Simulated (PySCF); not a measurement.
Gas-phase reaction: Al2H6 + 2 NH3 → 2 AlH3.NH3

Method: PySCF energies plus ideal-gas RRHO corrections (1 bar). † marks an energy on the PBE0/def2-TZVP geometry and frequencies. MP2 freezes the core. All species are closed-shell singlets. Adducts (AlH3.NH3) have no counterpoise correction, and HF, PBE, BLYP, B3LYP and PBE0 lack dispersion. Al2H6, AlH3.NH3: computed as isolated molecules; such fragments, hydroxides, amides, oligomers or adducts are transient or little studied in the gas. MP2 isn't extrapolated to the basis-set limit.

LDA/def2-TZVP† gives ΔH°(298 K) = -104 kJ.

### Question
What do MP2/def2-TZVPP†, ωB97M-V/def2-TZVP†, M06-2X/def2-TZVP† give?

### Answer
MP2/def2-TZVPP†: -90 kJ; ωB97M-V/def2-TZVP†: -95 kJ; M06-2X/def2-TZVP†: -92 kJ. For scale, ΔH°(298 K) is -104 kJ at this level, -95 kJ at ωB97M-V/def2-TZVP†, and runs from -131 to -72 kJ over the 19 levels computed.
